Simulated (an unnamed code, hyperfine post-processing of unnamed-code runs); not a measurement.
# LiMn2P2HO8: working out a paramagnetic 7Li shift

A spin-polarised calculation (DFT, PBEsol+U, plane-wave PAW, default files (PAW set soft_2), collinear spin, scalar-relativistic; the unnamed code) with all Mn moments parallel (S = 2.5 each) puts a spin density ρ↑ − ρ↓ of 0.006148 e/Å³, counted along the moments, at one Li nucleus (4 Mn through links of 102° (1), 120 to 124° (2) and 135° (1)). Take g = 2, spin-only moments and Θ = 0 K (a pure Curie law); γ/2π of 7Li is 16.5483 MHz/T.

**Task.** Find the contact field, the hyperfine constant and the contact shift at 340 K and 290 K, supposing that the crystal is a paramagnet with these local moments at both.

1. A spin density ρ_s carries a moment density μB ρ_s, and the contact field is B_c = (2μ₀/3) μB ρ_s. For 1 e/Å³ that is 7.769 T, so B_c = 0.04776 T.

2. With H = A S·I summed over the ions, A = γB_c/(2πS) = 16.5483 × 0.04776 / 2.5 = 0.316 MHz.

3. In a field B0 the paramagnet reaches only a fraction of saturation, M/M_sat = g μB (S + 1) B0 / [3 k_B (T − Θ)]. At 340 K this is 4.6098e-03 per tesla, or 3.25 % at 7.05 T.

4. The shift is that fraction of B_c over B0, so B0 drops out: δ = 0.04776 × 4.6098e-03 × 10⁶ = 220 ppm at 340 K.

5. At 290 K it scales by (340 − Θ)/(290 − Θ) = 1.172, to 258 ppm.

6. The sign says that the spin at the nucleus is parallel to the Mn moments, as where half-filled orbitals delocalise onto the site. Over this level and the 2 others of the session's ladder with the same moment and an open gap (any hybrids aside), the field runs from 0.0478 to 0.0642 T. Spin flips in this cell gave a rough Θ of -45 K, not relied on, which would scale the first shift by 0.88. Orbital and pseudocontact parts are not included.

Measured cost of this study's runs, whether or not they are used above (unnamed code, LiMn2P2HO8, 28 atoms, cutoff 420 eV), all on 4 threads of Intel Xeon Platinum 8375C at 2.90GHz (Ice Lake), shared host:

| run | level | k-mesh | runs | wall time |
| --- | --- | --- | --- | --- |
| relaxation of atoms and fields at the nuclei | PBEsol+U, spin-polarised | 4×3×3 | 1 | 3.3 min |
| SCF and fields at the nuclei | PBEsol+U, spin-polarised | 5×3×3 | 4 | 40 to 63 s each |
| SCF and fields at the nuclei | PBEsol, spin-polarised | 5×3×3 | 1 | 43 s |
| SCF and fields at the nuclei (altered settings) | RPBE+U, spin-polarised | 5×3×3 | 1 | 41 s |

[Hosts, paths, dates, database ids (printed as entryN), source tags and the programs' standing remarks are cut or masked in the printed files.]
